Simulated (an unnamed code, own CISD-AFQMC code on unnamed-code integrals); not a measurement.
HBCl, SMILES `[BH-]Cl` (lower singlet) (charge -1, multiplicity 1). This singlet lies 0.53 eV below the relaxed triplet at the level composite: frozen-core CCSD(T) with HF/aug-cc-pVQZ and the correlation energy extrapolated as X^-3 from aug-cc-pVTZ and aug-cc-pVQZ, plus CCSDT(Q) minus CCSD(T) in aug-cc-pVDZ // PBE0-D3(BJ)/def2-TZVPD (unnamed code).

Cartesian coordinates (Å):
```xyz
3

B     -0.3390     0.6132     0.0000
Cl     1.3810    -0.2027     0.0000
H     -1.0421    -0.4106     0.0000
```
Charge -1, spin multiplicity 1.

Frozen-core correlation energies in aug-cc-pVDZ at a geometry from PBE0-D3(BJ)/def2-TZVPD, on an HF energy of -484.72288 Ha (<S^2> = 0.00, restricted and unstable towards unrestricted orbitals). Wave-function levels are from the unnamed code, the walk from an own CISD-AFQMC code on the unnamed code integrals (time step 0.005/Ha, trial state from CCSD amplitudes, largest double 0.06).

| level | correlation energy (mHa) |
|---|---|
| MP2 | -241.7 |
| CCSD | -271.5 |
| CCSD(T) | -280.6 |
| CCSDT(Q) | -282.3 |

Q: What correlation energy does phaseless AFQMC give, and where does it lie among these levels?

A: -282.3 ± 0.3 mHa (one standard error). AFQMC minus each level: MP2 -40.6 mHa, CCSD -10.8 mHa, CCSD(T) -1.7 mHa, CCSDT(Q) -0.0 mHa.
